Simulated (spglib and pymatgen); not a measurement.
# LuTiClO₃ structure problem

```yaml
crystal:
  lattice:
    - [4.92232, -1.93264, 0.00000]
    - [4.92232, 1.93264, 0.00000]
    - [-2.79788, 0.00000, 9.26212]
  atoms:
    - { symbol: Lu, position: [0.72374, 0.72374, 0.20458] }
    - { symbol: Lu, position: [0.27626, 0.27626, 0.79542] }
    - { symbol: Ti, position: [0.11668, 0.11668, 0.42657] }
    - { symbol: Ti, position: [0.88332, 0.88332, 0.57343] }
    - { symbol: Cl, position: [0.38440, 0.38440, 0.09262] }
    - { symbol: Cl, position: [0.61560, 0.61560, 0.90738] }
    - { symbol: O, position: [0.15275, 0.15275, 0.24616] }
    - { symbol: O, position: [0.84725, 0.84725, 0.75384] }
    - { symbol: O, position: [0.33205, 0.33205, 0.56800] }
    - { symbol: O, position: [0.66795, 0.66795, 0.43200] }
    - { symbol: O, position: [0.07925, 0.07925, 0.62765] }
    - { symbol: O, position: [0.92075, 0.92075, 0.37235] }
```

**Question.** Compute the reciprocal basis b1, b2, b3 (a_i·b_j = 2π δ_ij).

**Answer.** rows in 1/Å:
```
 0.6382  -1.6255   0.1928
 0.6382   1.6255   0.1928
 0.0000   0.0000   0.6784
```

Zone volume 1.408 Å⁻³.

**Question.** Reduce the Γ-centred 6×6×4 Monkhorst–Pack mesh by symmetry and time reversal: how many points are left?

**Answer.** 47 of 144.

Coordinates from mp-1210698 of the Materials Project (computed, not measured). (spglib and pymatgen; tolerance 0.01 Å.)
